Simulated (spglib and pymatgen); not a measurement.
```cif
data_Mn4Nb4P4
_chemical_formula_sum 'Mn4 Nb4 P4'
_space_group_name_H-M_alt 'Pnma'
_space_group_IT_number 62
_space_group_name_Hall '-P 2ac 2n'
_cell_length_a 6.25954
_cell_length_b 3.50960
_cell_length_c 7.50183
_cell_angle_alpha 90.000
_cell_angle_beta 90.000
_cell_angle_gamma 90.000
loop_
_atom_site_label
_atom_site_type_symbol
_atom_site_symmetry_multiplicity
_atom_site_Wyckoff_symbol
_atom_site_fract_x
_atom_site_fract_y
_atom_site_fract_z
_atom_site_occupancy
Mn1 Mn 4 c 0.14185 0.25000 0.55847 1
Nb1 Nb 4 c 0.03442 0.25000 0.16864 1
P1 P 4 c 0.23092 0.75000 0.36530 1
```

How many optical modes are there at Γ, of which symmetry, and which show in IR and Raman spectra?

Point group mmm, 12 atoms in the primitive cell, 36 modes. Γ = 6Ag + 3B1g + 6B2g + 3B3g + 3Au + 6B1u + 3B2u + 6B3u. Acoustic: B1u + B2u + B3u. IR active: 5B1u + 2B2u + 5B3u. Raman active: 6Ag + 3B1g + 6B2g + 3B3g. Silent: 3Au. (Labels as in phonopy's character tables, standard setting.)

Structure: Materials Project mp-20335, relaxed with DFT. By spglib and pymatgen, symprec 0.01 Å.
